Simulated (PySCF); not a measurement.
Gas-phase reaction: 2 ZrCl₄.H₂O + 3 O₂ → 2 ZrCl₂(OH)₂ + 4 ClO

Method: PySCF energies (xtb for GFN2) plus ideal-gas RRHO corrections (1 bar). † marks an energy on the PBE0/def2-TZVP geometry and frequencies; other levels use their own. Open shells (unrestricted): O₂ (multiplicity 3), ClO (multiplicity 2, electronic degeneracy 4); the rest are closed-shell singlets. GFN2 has no spin-polarisation term. Spin-orbit splitting is ignored; it lowers the true energy and changes the entropy of ClO. B3LYP is the form with VWN-RPA correlation. Zr: scalar-relativistic def2 core potential, no spin-orbit coupling. Adducts (ZrCl₄.H₂O) have no counterpoise correction, and HF, PBE, BLYP, B3LYP and PBE0 lack dispersion. ZrCl₄.H₂O, ZrCl₂(OH)₂: computed as isolated molecules; such fragments, hydroxides, amides, oligomers or adducts are transient or little studied in the gas. The harmonic model lacks anharmonicity and excited electronic states, which grow with temperature; levels with a mode under 35 cm⁻¹ are left out. Soft modes under 120 cm⁻¹ make the harmonic entropy rough for ZrCl₄.H₂O, ZrCl₂(OH)₂.

```tsv
level	ΔE electronic, kJ	ΔH°(298 K), kJ	ΔS°(298 K), J/K	ΔG°(2500 K), kJ
B3LYP/def2-TZVP†	473	451	190	-23
GFN2-xTB	228	210	205	-296
PBE0/def2-TZVP	533	511	190	37
r2SCAN/def2-TZVP†	554	532	190	58
LDA/def2-TZVP†	514	492	190	18
ωB97M-V/def2-TZVP†	526	504	190	30
```
ΔH° is lowest at GFN2-xTB and highest at r2SCAN/def2-TZVP†. No reference value is set beside these.
